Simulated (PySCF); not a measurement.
Gas-phase reaction: SnH2Cl2 + 2 SnCl2 + 2 F2 → SnF4 + 2 SnHCl3

Computed with PySCF and rigid-rotor harmonic-oscillator thermochemistry at 1 bar. † marks an energy on the PBE0/def2-TZVP geometry and frequencies. All species are closed-shell singlets. B3LYP is the form with VWN-RPA correlation. Sn: scalar-relativistic def2 core potential, no spin-orbit coupling. SnH2Cl2, SnHCl3: computed as isolated molecules; such fragments, hydroxides, amides, oligomers or adducts are transient or little studied in the gas.

LDA/def2-TZVP† gives ΔH°(298 K) = -1122 kJ.

**Question.** What do HF/def2-TZVP†, B3LYP/def2-TZVP†, BLYP/def2-TZVP† give?

**Answer.** HF/def2-TZVP†: -1236 kJ; B3LYP/def2-TZVP†: -1068 kJ; BLYP/def2-TZVP†: -998 kJ. For scale, ΔH°(298 K) is -1122 kJ at this level, -1146 kJ at ωB97M-V/def2-TZVP†, and runs from -1236 to -528 kJ over the 18 levels computed.
